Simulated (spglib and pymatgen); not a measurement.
Total pair distribution g(r) of the ideal crystal, all pairs weighted alike, broadened by a Gaussian of σ = 0.08 Å:

| r (Å) | g(r) |
|---|---|
| 2.2 | 0.00 |
| 2.3 | 0.02 |
| 2.4 | 0.45 |
| 2.5 | 1.99 |
| 2.6 | 1.88 |
| 2.7 | 0.42 |
| 2.8 | 0.43 |
| 2.9 | 1.63 |
| 3.0 | 4.06 |
| 3.1 | 4.48 |
| 3.2 | 2.70 |
| 3.3 | 0.75 |
| 3.4 | 0.20 |
| 3.5 | 0.41 |
| 3.6 | 0.24 |
| 3.7 | 0.15 |
| 3.8 | 0.60 |
| 3.9 | 0.76 |
| 4.0 | 0.59 |
| 4.1 | 0.46 |
| 4.2 | 0.53 |
| 4.3 | 1.34 |
| 4.4 | 1.98 |
| 4.5 | 0.95 |
| 4.6 | 0.19 |
| 4.7 | 0.36 |
| 4.8 | 0.60 |
| 4.9 | 0.58 |
| 5.0 | 0.76 |
| 5.1 | 0.70 |
| 5.2 | 0.55 |
| 5.3 | 1.25 |
| 5.4 | 2.31 |
| 5.5 | 2.95 |
| 5.6 | 2.89 |
| 5.7 | 1.04 |
| 5.8 | 0.12 |
| 5.9 | 0.10 |
| 6.0 | 0.60 |

Q: Pick the candidate that matches the pair distribution.
A. HoZn3, Pnma (No. 62), a = 6.6029 Å, b = 4.3101 Å, c = 9.9737 Å, α = β = γ = 90.00°
B. HoZn2, Imma (No. 74), a = 4.4307 Å, b = 6.9852 Å, c = 7.4895 Å, α = β = γ = 90.00°
C. ZnS, P6₃mc (No. 186), a = b = 3.8058 Å, c = 6.2380 Å, α = β = 90.00°, γ = 120.00°
D. ZnS, F-43m (No. 216), a = b = c = 5.3874 Å, α = β = γ = 90.00°

A: B, HoZn2, Imma (No. 74), a = 4.4307 Å, b = 6.9852 Å, c = 7.4895 Å, α = β = γ = 90.00°

Other candidates: HoZn3, DFT-relaxed, Materials Project mp-30736; ZnS, DFT-relaxed, Materials Project mp-560588; ZnS, DFT-relaxed, Materials Project mp-10695.

The structure is the DFT-relaxed one (GGA, GGA+U or r2SCAN) of Materials Project entry mp-2041. Worked out with spglib and pymatgen to 0.01 Å.
